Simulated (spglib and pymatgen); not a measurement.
Space group Cmme (No. 67); a = 7.6270 Å, b = 11.5503 Å, c = 5.4664 Å, α = 90.00°, β = 90.00°, γ = 90.00°

```json
[
 {"atom": "Ba", "site": "4g", "symmetry": "mm2", "x": "0.0000", "y": "0.2500", "z": "0.4361"},
 {"atom": "Zr", "site": "4a", "symmetry": "222", "x": "0.2500", "y": "0.0000", "z": "0.0000"},
 {"atom": "F", "site": "16o", "symmetry": "1", "x": "0.3077", "y": "0.1264", "z": "0.2482"},
 {"atom": "F", "site": "8m", "symmetry": "m..", "x": "0.0000", "y": "0.0653", "z": "0.1580"}
]
```

### Question
Which lines does a powder of this crystal give with Cu Kα radiation (λ = 1.54184 Å)?

### Answer
Simulated powder pattern, Cu Kα, λ = 1.54184 Å (kinematic, ideal powder, no thermal factors, no anomalous dispersion; the 30 strongest lines at most, above 1 %, up to 2θ = 90°):

| 2θ (°) | I/Imax (%) | hkl |
|---|---|---|
| 21.43 | 8.2 | (111) |
| 22.39 | 100 | (021) |
| 28.04 | 41 | (220) |
| 28.54 | 38 | (201) |
| 30.97 | 8.2 | (040) |
| 35.75 | 7.4 | (112) |
| 39.13 | 3.9 | (240) |
| 39.88 | 11 | (311) |
| 42.25 | 11 | (132) |
| 42.61 | 32 | (241) |
| 43.65 | 25 | (222) |
| 44.19 | 6.1 | (151) |
| 45.71 | 19 | (042) |
| 47.70 | 9.0 | (400) |
| 50.25 | 8.4 | (061) |
| 52.22 | 7.7 | (113) |
| 53.30 | 20 | (421)+(152) |
| 53.31 | 11 | (260) |
| 54.77 | 5.2 | (332) |
| 55.93 | 4.5 | (203) |
| 57.96 | 6.3 | (440) |
| 59.07 | 3.4 | (402) |
| 64.00 | 6.0 | (262) |
| 65.31 | 3.7 | (243) |
| 67.80 | 4.2 | (333) |
| 68.20 | 6.2 | (442) |
| 71.79 | 5.9 | (461) |
| 72.05 | 7.7 | (281) |
| 85.29 | 4.4 | (641) |
| 86.01 | 3.4 | (622) |

Coordinates from mp-8232 of the Materials Project (computed, not measured). Analysis: spglib and pymatgen, 0.01 Å.
